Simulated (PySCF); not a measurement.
Gas-phase reaction: BrF + HF → HBr + 2 F

Computed with PySCF (xtb for GFN2) and rigid-rotor harmonic-oscillator thermochemistry at 1 bar. † marks an energy on the PBE0/def2-TZVP geometry and frequencies; other levels use their own. MP2 freezes the core. Open shells (unrestricted): F (multiplicity 2, electronic degeneracy 6); the rest are closed-shell singlets. GFN2 has no spin-polarisation term. Spin-orbit splitting is ignored; it lowers the true energy and changes the entropy of F. Br: all electrons, no relativistic terms. MP2 isn't extrapolated to the basis-set limit; its ΔH°(298 K) is 398.2 kJ in def2-SVP and 466.9 kJ in def2-TZVPP. The harmonic model lacks anharmonicity and excited electronic states, which grow with temperature; levels with a mode under 35 cm⁻¹ are left out.

```
level              ΔE electronic, kJ  ΔH°(298 K), kJ  ΔS°(298 K), J/K  ΔG°(1000 K), kJ
-----------------  -----------------  --------------  ---------------  ---------------
GFN2-xTB                         425             417              115              299
M06-2X/def2-TZVP†                446             437              117              316
MP2/def2-TZVPP†                  477             467              117              346
PBE/def2-SVP                     472             464              116              344
PBE/def2-TZVP†                   497             487              117              366
PBE0/def2-TZVP                   436             426              117              305
```
ΔH° is lowest at GFN2-xTB and highest at PBE/def2-TZVP†. No reference value is set beside these.
